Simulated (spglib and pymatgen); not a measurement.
```cif
data_Dy6Nd2
_chemical_formula_sum 'Nd2 Dy6'
_space_group_name_H-M_alt 'P63/mmc'
_space_group_IT_number 194
_space_group_name_Hall '-P 6c 2c'
_cell_length_a 7.29185
_cell_length_b 7.29185
_cell_length_c 5.82853
_cell_angle_alpha 90.000
_cell_angle_beta 90.000
_cell_angle_gamma 120.000
loop_
_atom_site_label
_atom_site_type_symbol
_atom_site_symmetry_multiplicity
_atom_site_Wyckoff_symbol
_atom_site_fract_x
_atom_site_fract_y
_atom_site_fract_z
_atom_site_occupancy
Nd1 Nd 2 d 0.66667 0.33333 0.25000 1
Dy1 Dy 6 h 0.16464 0.32928 0.25000 1
```

Problem. How many optical modes are there at Γ, of which symmetry, and which show in IR and Raman spectra?

Solution. Point group 6/mmm, 8 atoms in the primitive cell, 24 modes. Γ = A1g + A2g + 2B1g + E1g + 3E2g + 2A2u + B1u + B2u + 3E1u + E2u. Acoustic: A2u + E1u. IR active: A2u + 2E1u. Raman active: A1g + E1g + 3E2g. Silent: A2g + 2B1g + B1u + B2u + E2u. (Labels as in phonopy's character tables, standard setting.)

Structure: Materials Project mp-974325, relaxed with DFT. Worked out with spglib and pymatgen to 0.01 Å.
